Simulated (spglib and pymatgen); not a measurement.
Space group I-4 (No. 82); a = 11.809 Å, b = 11.809 Å, c = 5.474 Å, α = 90.00°, β = 90.00°, γ = 90.00°

```csv
atom,site,symmetry,x,y,z
Na,8g,1,0.0895,0.3951,0.0078
Na,2b,-4..,0.0000,0.0000,0.5000
Gd,8g,1,0.1161,0.8166,0.0216
Si,8g,1,0.3968,0.2531,0.0099
O,8g,1,0.1139,0.6082,0.0139
O,8g,1,0.0480,0.1883,0.2660
O,8g,1,0.0346,0.2065,0.7559
O,8g,1,0.2656,0.2973,0.0595
F,2a,-4..,0.0000,0.0000,0.0000
```

Compute the powder pattern for Fe Kα radiation (λ = 1.93735 Å).

Simulated powder pattern, Fe Kα, λ = 1.93735 Å (kinematic, ideal powder, no thermal factors, no anomalous dispersion; the 30 strongest lines at most, above 1 %, up to 2θ = 90°):

```csv
2θ (°),I/Imax (%),hkl
13.32,60,(110)
18.89,32,(200)
22.49,100,(101)
29.53,51,(121)+(211)
30.07,51,(130)+(310)
35.29,67,(301)
38.31,18,(400)
40.32,77,(321)+(231)
40.73,13,(330)
41.45,48,(002)
43.04,35,(420)+(240)
44.88,59,(141)+(411)
49.45,20,(150)+(510)
52.05,28,(132)+(312)
53.06,39,(431)+(341)
57.71,19,(402)
59.52,19,(332)
61.29,44,(422)+(242)
62.50,15,(260)+(620)
63.93,38,(161)+(611)
68.34,10,(123)+(213)
70.91,21,(550)+(170)
71.62,9.4,(303)
74.84,13,(323)+(233)
77.05,26,(721)+(271)
77.81,13,(262)+(622)
78.01,11,(143)+(413)
83.31,14,(561)+(651)
84.26,12,(433)+(343)
85.60,23,(552)+(172)
```

Structure: Materials Project mp-1192390, relaxed with DFT. Analysis: spglib and pymatgen, 0.01 Å.
